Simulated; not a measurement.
DFT, PBE, plane waves, the program's default PAW files: W(110) slab of 4 layers, 1x1, N adatom, atoms displaced (W4N), unrelaxed, 5 atoms. Basis and mesh were picked for this test and aren't claimed converged.

```json
{
 "cell": "3.17, 2.74, 18.31 Å; 90, 90, 54.7°",
 "distance_to_the_nearest_atom": "2.04 to 2.66 Å",
 "task": "single point",
 "k mesh": "10×10×1",
 "hamiltonian.xc": "pbe",
 "kind_of_files": "paw",
 "scf.occupations.method": "fermi_dirac",
 "scf.occupations.width": "0.1 eV",
 "scf.initial_density.chi_scale": "0.1",
 "output.forces": "true",
 "binding of workers (--pin)": "off",
 "k-point pools (--kpoint-pools)": "1",
 "memory maximum (--max-ram)": "8GiB",
 "accuracy": "medium (default)",
 "basis.precision": "auto (default)",
 "basis.xc_grid": "2 (default)",
 "scf.eigensolver.kind": "auto (default)",
 "scf.convergence.dr2_threshold": "1e-07 (default)",
 "scf.lower_state_search": "light (default)",
 "k-points after symmetry": "52",
 "bands_at_the_start": "37",
 "electrons": "61",
 "plane waves at Γ": "2595",
 "cutoff (eV)": "420",
 "FFT grid": "24×20×125",
 "symmetry_operations": "1"
}
```

One run each.

All on 4 threads. Base settings, kept where nothing else is said: scf.mixing.algorithm = auto (default), scf.mixing.preconditioner = auto (default), scf.algorithm = auto (default) (scf.mixing.beta, scf.mixing.ndim, scf.mixing.q_tf not set). The settings tried:…
- the base settings
- scf.mixing.algorithm = anderson, scf.mixing.ndim = 16
- scf.mixing.algorithm = anderson, scf.mixing.ndim = 1
- scf.mixing.algorithm = broyden, scf.mixing.preconditioner = kerker, scf.mixing.q_tf = 0.5 1/Å
- scf.mixing.algorithm = anderson, scf.mixing.ndim = 4
- scf.mixing.ndim = 16
- scf.mixing.algorithm = msr1
- scf.mixing.algorithm = broyden, scf.mixing.beta = 1
- scf.mixing.algorithm = broyden, scf.mixing.preconditioner = kerker
- scf.mixing.algorithm = broyden, scf.mixing.preconditioner = none
- scf.mixing.ndim = 4
- scf.mixing.algorithm = anderson
- scf.mixing.algorithm = broyden, scf.mixing.preconditioner = kerker, scf.mixing.q_tf = 1.5 1/Å
- scf.mixing.preconditioner = none
- scf.mixing.preconditioner = local_kerker
- scf.mixing.preconditioner = kerker
- scf.mixing.algorithm = broyden, scf.mixing.beta = 0.7
- scf.mixing.algorithm = broyden, scf.mixing.beta = 0.3
- scf.mixing.preconditioner = ldos
- scf.mixing.algorithm = broyden, scf.mixing.beta = 0.1
- scf.algorithm = direct_min
- scf.mixing.preconditioner = kerker_dos
- scf.mixing.algorithm = broyden

Q: Name the extremes by SCF iterations (all cycles of the run, searches included): fewest, most, and any that don't converge.

A: Fewest SCF iterations (all cycles of the run, searches included), with those close behind: scf.algorithm = direct_min (13); scf.mixing.ndim = 4 (15); the base settings (16); scf.mixing.algorithm = msr1 (16); scf.mixing.preconditioner = ldos (16). Most among those that reach the base run's result: scf.mixing.algorithm = broyden, scf.mixing.beta = 0.1 (36). No count from: scf.mixing.algorithm = anderson, scf.mixing.ndim = 1 (unfinished when stopped at the time that we allowed, after 40 SCF iterations (all cycles of the run, searches included)). All the others converged.

```csv
setting,"SCF iterations (all cycles of the run, searches included)",applications of H to a band,end
scf.algorithm = direct_min,13,443598,converged
scf.mixing.ndim = 4,15,145270,converged
the base settings,16,141853,converged
scf.mixing.algorithm = msr1,16,141853,converged
scf.mixing.preconditioner = ldos,16,141853,converged
"scf.mixing.algorithm = broyden, scf.mixing.beta = 0.3",17,90485,converged
"scf.mixing.algorithm = broyden, scf.mixing.beta = 0.7",17,196104,converged
"scf.mixing.algorithm = anderson, scf.mixing.ndim = 4",17,232554,converged
scf.mixing.algorithm = broyden,18,205429,converged
"scf.mixing.algorithm = broyden, scf.mixing.beta = 1",18,205429,converged
scf.mixing.ndim = 16,18,144724,converged
scf.mixing.algorithm = anderson,19,205151,converged
"scf.mixing.algorithm = anderson, scf.mixing.ndim = 16",20,211358,converged
scf.mixing.preconditioner = local_kerker,21,137335,converged
"scf.mixing.algorithm = broyden, scf.mixing.preconditioner = kerker, scf.mixing.q_tf = 0.5 1/Å",22,166328,converged
scf.mixing.preconditioner = none,23,229047,converged
"scf.mixing.algorithm = broyden, scf.mixing.preconditioner = kerker, scf.mixing.q_tf = 1.5 1/Å",24,94394,converged
"scf.mixing.algorithm = broyden, scf.mixing.preconditioner = none",25,241914,converged
scf.mixing.preconditioner = kerker,28,93281,converged
scf.mixing.preconditioner = kerker_dos,28,95673,converged
"scf.mixing.algorithm = broyden, scf.mixing.preconditioner = kerker",30,108865,converged
"scf.mixing.algorithm = broyden, scf.mixing.beta = 0.1",36,124435,converged
```

An iteration's cost differs between solvers, so these counts don't give the time.

Keys are those of the program.
